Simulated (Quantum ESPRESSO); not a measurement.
Band structure of CoAgO2 (P1, 4 atoms in the cell).

```
CoAgO2
1.0
    1.51476     0.87454     6.25315
   -1.51476     0.87454     6.25315
    0.00000    -1.74909     6.25315
Co Ag O
1 1 2
Cartesian
 -0.02580   0.00707   9.38673
  0.03367  -0.06838  -0.05576
 -0.02465   0.03891  16.69233
  0.01678   0.02240   2.11587
```

Computed with PBEsol, PSlibrary PAW (PBE) pseudopotentials (plane waves; Quantum ESPRESSO).

Settings: ecutwfc = 55 Ry; ecutrho = 330 Ry; occupations = smearing; smearing = fermi-dirac; degauss = 0.0036749 Ry; input_dft = pbesol; K_POINTS = automatic 5 5 5 0 0 0; conv_thr = 1e-10 Ry.

The starting cell comes from a database of computed structures (which also holds hypothetical and non-ambient phases and stackings), without a prior relaxation at this level. Its atoms were displaced at random from the sites of space group no. 166.

Predict the gap along the standard path and the places of the band edges.

The gap along the path is 0.40 eV, from B1|B to a point between P1 and Z|L; the smallest direct gap on it is 0.59 eV.

Levels in eV from the top of the valence band on the SCF mesh, bands 13 to 20:
```tsv
point	13	14	15	16	17	18	19	20
Γ	-1.97	-0.84	-0.80	-0.63	1.46	1.69	1.79	6.00
L	-0.86	-0.75	-0.41	-0.21	1.08	1.55	2.77	6.03
Z	-1.43	-0.83	-0.80	-0.11	1.54	1.65	2.69	4.44
F	-1.58	-0.56	-0.41	-0.15	1.23	1.68	2.81	6.54
P1	-1.42	-0.60	-0.41	-0.16	1.19	1.64	2.75	6.51
P	-1.40	-0.59	-0.41	-0.16	1.20	1.66	2.73	6.50
```
